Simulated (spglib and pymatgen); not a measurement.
## Tl$_{4}$HgBr$_{6}$: a form to analyse

An unreduced description of a crystal follows.

```cif
data_Br12Hg2Tl8
_chemical_formula_sum 'Br12 Hg2 Tl8'
_space_group_name_H-M_alt 'P 1'
_space_group_IT_number 1
_cell_length_a 12.65424
_cell_length_b 8.98204
_cell_length_c 12.65424
_cell_angle_alpha 135.219
_cell_angle_beta 60.253
_cell_angle_gamma 90.000
loop_
_space_group_symop_operation_xyz
  'x, y, z'
loop_
_atom_site_label
_atom_site_type_symbol
_atom_site_fract_x
_atom_site_fract_y
_atom_site_fract_z
_atom_site_occupancy
Br1 Br 0.68674 0.49570 0.43284 1
Br2 Br 0.86509 0.86186 0.25449 1
Br3 Br 0.18674 0.71856 0.43284 1
Br4 Br 0.50366 0.25234 0.82805 1
Br5 Br 0.00366 0.32808 0.40379 1
Br6 Br 0.32058 0.58472 0.79900 1
Br7 Br 0.82058 0.36186 0.79900 1
Br8 Br 0.36509 0.99570 0.25449 1
Br9 Br 0.50366 0.82808 0.40379 1
Br10 Br 0.14223 0.21856 0.97735 1
Br11 Br 0.64223 0.08472 0.97735 1
Br12 Br 0.00366 0.75234 0.82805 1
Hg1 Hg 0.00366 0.04021 0.11592 1
Hg2 Hg 0.50366 0.54021 0.11592 1
Tl1 Tl 0.85414 0.29021 0.01544 1
Tl2 Tl 0.15318 0.29021 0.71640 1
Tl3 Tl 0.85414 0.79021 0.51544 1
Tl4 Tl 0.15318 0.79021 0.21640 1
Tl5 Tl 0.65318 0.99117 0.21640 1
Tl6 Tl 0.65318 0.49117 0.71640 1
Tl7 Tl 0.35414 0.08925 0.01544 1
Tl8 Tl 0.35414 0.58925 0.51544 1
```

Question: Find the space group, the conventional cell and the occupied Wyckoff positions.

Answer: Tetragonal, point group 4/mmm, Pearson symbol tP22; the primitive cell holds 22 atoms. Sites, in one of the equivalent choices of origin:

Space group P4/mnc (No. 128); a = b = 8.982 Å, c = 8.914 Å, α = β = γ = 90.00°

```
atom  site  symmetry       x       y       z
----  ----  --------  ------  ------  ------
Tl      8g       ..2  0.1495  0.3505  0.2500
Hg      2a     4/m..  0.0000  0.0000  0.0000
Br      8h       m..  0.3169  0.1386  0.0000
Br      4e       4..  0.0000  0.0000  0.2879
```

The structure is the DFT-relaxed one (GGA, GGA+U or r2SCAN) of Materials Project entry mp-27293. (spglib and pymatgen; tolerance 0.01 Å.)
